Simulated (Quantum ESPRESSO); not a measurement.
Quantum ESPRESSO run on GeTe (R3m, 2 atoms in the cell): self-consistent single point.

Level of theory: LDA (PZ), PSlibrary PAW (LDA, semicore) pseudopotentials (plane waves; Quantum ESPRESSO).

```
GeTe
1.0
    2.06517    -1.19233     3.62752
    0.00000     2.38465     3.62752
   -2.06517    -1.19233     3.62752
Ge Te
1 1
Cartesian
  0.00000   0.00000  10.79801
  0.00000   0.00000   5.75445
```

Reference input (self-consistent single point, DFT, LDA (PZ), plane waves, PSlibrary ultrasoft (LDA) pseudopotentials): ecutwfc = 40 Ry; ecutrho = 240 Ry; occupations = smearing; smearing = fd; degauss = 0.000734986 Ry; potentials = {Ge: Ge.pz-n-rrkjus_psl.1.0.0.UPF, Te: Te.pz-n-rrkjus_psl.1.0.0.UPF}; K_POINTS = automatic 5 5 5 0 0 0; conv_thr = 1e-10 Ry; mixing_beta = 0.3. This run's input differs from it in these lines:

```diff
@@ -15,4 +15,4 @@
     ntyp = 2,
-    ecutwfc = 40,
-    ecutrho = 240,
+    ecutwfc = 95,
+    ecutrho = 570,
     occupations = 'smearing',
@@ -26,4 +26,4 @@
 ATOMIC_SPECIES
-Ge    72.6300  Ge.pz-n-rrkjus_psl.1.0.0.UPF
-Te   127.6000  Te.pz-n-rrkjus_psl.1.0.0.UPF
+Ge    72.6300  Ge.pz-dn-kjpaw_psl.1.0.0.UPF
+Te   127.6000  Te.pz-dn-kjpaw_psl.1.0.0.UPF
 ATOMIC_POSITIONS bohr
```

Log, with long lists cut:

```
     Self-consistent Calculation

     iteration #  1     ecut=    95.00 Ry     beta= 0.30

---- Real-time Memory Report at c_bands before calling an iterative solver
           315 MiB given to the printing process from OS
            90 MiB allocation reported by mallinfo(arena+hblkhd)
------------------

     Threshold (ethr) on eigenvalues was too large:
     Diagonalizing with lowered threshold

---- Real-time Memory Report at c_bands before calling an iterative solver
           353 MiB given to the printing process from OS
           110 MiB allocation reported by mallinfo(arena+hblkhd)
------------------

   [... lines left out ...]

---- Real-time Memory Report at c_bands before calling an iterative solver
           373 MiB given to the printing process from OS
           131 MiB allocation reported by mallinfo(arena+hblkhd)
------------------

     total energy              =    -810.71169327 Ry
     estimated scf accuracy    <          2.4E-10 Ry

     iteration # 14     ecut=    95.00 Ry     beta= 0.30

---- Real-time Memory Report at c_bands before calling an iterative solver
           373 MiB given to the printing process from OS
           131 MiB allocation reported by mallinfo(arena+hblkhd)
------------------
     End of self-consistent calculation

     the Fermi energy is     9.4202 ev

!    total energy              =    -810.71169327 Ry
     estimated scf accuracy    <          9.1E-11 Ry
     smearing contrib. (-TS)   =      -0.00000000 Ry
     internal energy E=F+TS    =    -810.71169327 Ry

      -> PAW hartree energy AE =     298.11690329 Ry
      -> PAW hartree energy PS =    -293.98408806 Ry
      -> PAW xc energy AE      =    -491.29012792 Ry
      -> PAW xc energy PS      =      87.18226292 Ry
      -> total E_H with PAW    =     138.59140218 Ry
      -> total E_XC with PAW   =    -493.37564538 Ry

     convergence has been achieved in  14 iterations

     Forces acting on atoms (cartesian axes, Ry/au):

     atom    1 type  1   force =    -0.00000000    0.00000000    0.00563996
     atom    2 type  2   force =     0.00000000   -0.00000000   -0.00563996

     Total force =     0.007976     Total SCF correction =     0.000006

          total   stress  (Ry/bohr**3)                   (kbar)     P=       -9.65
  -0.00004034   0.00000000   0.00000000           -5.93        0.00        0.00
  -0.00000000  -0.00004034  -0.00000000           -0.00       -5.93       -0.00
   0.00000000  -0.00000000  -0.00011614            0.00       -0.00      -17.08

   JOB DONE.
```

The run converged in 14 iterations. Against the reference run the pressure hardly changes (-0.90 to -0.97 GPa), the largest force goes from 0.160 to 0.145 eV/Å and the gap on the mesh stays at 0.710 eV.

The starting cell comes from a database of computed structures (which also holds hypothetical and non-ambient phases and stackings), without a prior relaxation at this level. Its lattice was rescaled by a random factor within 2.5 % of one. Spin-orbit coupling is off.

Cost on one core of a shared machine: roughly 70 s.
